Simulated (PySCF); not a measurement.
Gas-phase reaction: 2 BClF → 2 BCl + F2

Energies from PySCF, thermal terms from the rigid-rotor harmonic-oscillator model, ideal gas at 1 bar. The comparison is the NASA 1993 polynomial table, which mixes measured and estimated data. After a fit of one offset per element over all species, the range-separated, M06-2X, PBE0/def2-QZVP and CCSD(T)/def2-TZVPP enthalpies, where run, lie to one side of the table for BClF (+50 kJ/mol), BCl (+35 kJ/mol): a fault of the table's entry, another state or a shared error of the levels is possible; this was not checked at source. † marks an energy on the PBE0/def2-TZVP geometry and frequencies; other levels use their own. MP2 and CCSD(T) freeze the core. Open shells (unrestricted): BClF (multiplicity 2); the rest are closed-shell singlets. MP2 isn't extrapolated to the basis-set limit; its ΔH°(298 K) is 964.4 kJ in def2-SVP and 947.5 kJ in def2-TZVPP. CCSD(T) isn't extrapolated to the basis-set limit; its ΔH°(298 K) is 875.0 kJ in def2-SVP and 866.9 kJ in def2-TZVPP. The harmonic model lacks anharmonicity and excited electronic states, which grow with temperature; levels with a mode under 35 cm⁻¹ are left out. The table's entry may be an old estimate for BClF, BCl (not checked at source).

ΔH° and ΔS° at 298 K: table 910 kJ, 100 J/K; CCSD(T)/def2-TZVPP† 867 kJ, 99 J/K; M06-2X/def2-TZVP† 945 kJ, 99 J/K; MP2/def2-SVP† 964 kJ, 99 J/K; PBE/def2-SVP 932 kJ, 100 J/K.

Task: With the heat capacities included, give log10 K at 500, 600, 1000, 1200, 1400 K for each.

Result: 
```
T (K)  table  CCSD(T)/def2-TZVPP†  M06-2X/def2-TZVP†  MP2/def2-SVP†  PBE/def2-SVP
-----  -----  -------------------  -----------------  -------------  ------------
500    -89.8                -85.3              -93.5          -95.5         -92.1
600    -74.0                -70.2              -77.0          -78.7         -75.8
1000   -42.2                -40.0              -44.0          -45.1         -43.3
1200   -34.2                -32.4              -35.8          -36.7         -35.2
1400   -28.5                -27.0              -29.9          -30.6         -29.4
```
Ten kJ in ΔG° is worth 1.04 decades in K at 500 K and 0.37 at 1400 K. Holding ΔH° and ΔS° at their 298 K values would give -28.7 (table), -27.1 (CCSD(T)/def2-TZVPP†), -30.1 (M06-2X/def2-TZVP†) at 1400 K.
